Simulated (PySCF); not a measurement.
Gas-phase reaction: SnBr2 + 4 BrCl ⇌ SnCl4 + 3 Br2

Energies from PySCF, thermal terms from the rigid-rotor harmonic-oscillator model, ideal gas at 1 bar. † marks an energy on the PBE0/def2-TZVP geometry and frequencies; other levels use their own. All species are closed-shell singlets. B3LYP is the form with VWN-RPA correlation. Sn: scalar-relativistic def2 core potential, no spin-orbit coupling. Br: all electrons, no relativistic terms. The harmonic model lacks anharmonicity and excited electronic states, which grow with temperature; levels with a mode under 35 cm⁻¹ are left out. Soft modes under 120 cm⁻¹ make the harmonic entropy rough for SnBr2, SnCl4.

```
level              ΔE electronic, kJ  ΔH°(298 K), kJ  ΔS°(298 K), J/K  ΔG°(2500 K), kJ
-----------------  -----------------  --------------  ---------------  ---------------
B3LYP/def2-TZVP†                -295            -291             -185              133
BLYP/def2-TZVP†                 -265            -260             -185              163
HF/def2-TZVP†                   -361            -357             -185               67
M06-2X/def2-TZVP†               -360            -355             -185               69
PBE/def2-SVP                    -321            -317             -184              106
PBE/def2-TZVP†                  -295            -291             -185              133
PBE0/def2-SVP†                  -350            -345             -185               78
LDA/def2-TZVP†                  -324            -319             -185              104
```
ΔH° is lowest at HF/def2-TZVP† and highest at BLYP/def2-TZVP†. No reference value is set beside these.
